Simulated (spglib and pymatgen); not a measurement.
Simulated powder pattern, Co Kα, λ = 1.79026 Å (kinematic, ideal powder, no thermal factors, no anomalous dispersion; the 14 strongest lines at most, above 1 %, up to 2θ = 90°):

```
2θ (°)  I/Imax (%)
------  ----------
25.99           33
30.73           38
31.13           83
31.37           69
32.89           61
33.27           38
34.06           45
35.29           55
36.93          100
37.25           96
37.50           35
40.41           49
47.27           49
53.46           46
```

Q: To which candidate does the pattern belong?
A. RbCdBr3, Pnma (No. 62), a = 9.5509 Å, b = 4.2474 Å, c = 15.7928 Å, α = β = γ = 90.00°
B. RbGeBr3, Pna2₁ (No. 33), a = 8.2669 Å, b = 7.6283 Å, c = 11.3034 Å, α = β = γ = 90.00°
C. Rb3MnBr5, I4/mcm (No. 140), a = b = 9.2576 Å, c = 15.1998 Å, α = β = γ = 90.00°
D. Ge(BrF5)2, P2₁/c (No. 14), a = 5.0058 Å, b = 13.3066 Å, c = 6.4179 Å, α = γ = 90.00°, β = 115.33°

A: B, RbGeBr3, Pna2₁ (No. 33), a = 8.2669 Å, b = 7.6283 Å, c = 11.3034 Å, α = β = γ = 90.00°

Other candidates: Rb3MnBr5, DFT-relaxed, Materials Project mp-1209364; RbCdBr3, DFT-relaxed, Materials Project mp-27400; Ge(BrF5)2, DFT-relaxed, Materials Project mp-27218.

The structure is the DFT-relaxed one (GGA, GGA+U or r2SCAN) of Materials Project entry mp-28558. Worked out with spglib and pymatgen to 0.01 Å.
